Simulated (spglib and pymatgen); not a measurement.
Space group P-62m (No. 189); a = 7.1463 Å, b = 7.1463 Å, c = 4.3558 Å, α = 90.00°, β = 90.00°, γ = 120.00°

```csv
atom,site,symmetry,x,y,z
Er,3g,m2m,0.4247,0.4247,0.5000
Cd,3f,m2m,0.0000,0.2496,0.0000
Ga,2c,-6..,0.3333,0.6667,0.0000
Ga,1b,-62m,0.0000,0.0000,0.5000
```

All Ga atoms are moved by 0.15 Å along [110], the rest is kept.

Problem. Which space group has the crystal after this change?

Solution. Orthorhombic, point group mm2 (order 4, from 12), Pearson symbol oS18. Geometry alone; nothing is said of energy. Sites in one of the equivalent settings:

Space group Amm2 (No. 38); a = 4.3558 Å, b = 12.3778 Å, c = 7.1463 Å, α = 90.00°, β = 90.00°, γ = 90.00°

```json
[
 {"atom": "Er", "site": "2b", "symmetry": "mm2", "x": "0.5000", "y": "0.5000", "z": "0.9247"},
 {"atom": "Er", "site": "4e", "symmetry": "m..", "x": "0.5000", "y": "0.2877", "z": "0.2877"},
 {"atom": "Cd", "site": "2a", "symmetry": "mm2", "x": "0.0000", "y": "0.0000", "z": "0.7504"},
 {"atom": "Cd", "site": "4d", "symmetry": "m..", "x": "0.0000", "y": "0.1248", "z": "0.1248"},
 {"atom": "Ga", "site": "4d", "symmetry": "m..", "x": "0.0000", "y": "0.3333", "z": "0.0210"},
 {"atom": "Ga", "site": "2b", "symmetry": "mm2", "x": "0.5000", "y": "0.5000", "z": "0.5210"}
]
```

Coordinates from mp-1078684 of the Materials Project (computed, not measured). (spglib and pymatgen; tolerance 0.01 Å.)
